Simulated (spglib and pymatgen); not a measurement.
Space group P-3m1 (No. 164); a = b = 3.779 Å, c = 6.728 Å, α = β = 90.00°, γ = 120.00°

| atom | site | symmetry | x | y | z |
|---|---|---|---|---|---|
| Er | 2d | 3m. | 0.3333 | 0.6667 | 0.2919 |
| Se | 1a | -3m. | 0.0000 | 0.0000 | 0.0000 |
| O | 2d | 3m. | 0.6667 | 0.3333 | 0.3747 |

Task: How many optical modes are there at Γ, of which symmetry, and which show in IR and Raman spectra?

Result: Point group -3m, 5 atoms in the primitive cell, 15 modes. Γ = 2A1g + 2Eg + 3A2u + 3Eu. Acoustic: A2u + Eu. IR active: 2A2u + 2Eu. Raman active: 2A1g + 2Eg. Silent: none. (Labels as in phonopy's character tables, standard setting.)

Task: State what symmetry allows for the dielectric, piezoelectric and elastic tensors.

Result: 
```
Item                                                                                                   Value
------------------------  ----------------------------------------------------------------------------------
Point group                                                                                              -3m
Centre of inversion                                                                                      yes
Chiral (Sohncke) group                                                                                    no
Spontaneous polarisation                                                                           forbidden
Dielectric tensor                                                      2 independent; non-zero ε11, ε22, ε33
Piezoelectric tensor                                                                                all zero
Elastic tensor            6 independent; non-zero C11, C12, C13, C14, C22, C23, C24, C33, C44, C55, C56, C66
```

(Cartesian frame: a along x, b in the xy plane; Voigt indices.)

The structure is the DFT-relaxed one (GGA, GGA+U or r2SCAN) of Materials Project entry mp-13975. Worked out with spglib and pymatgen to 0.01 Å.
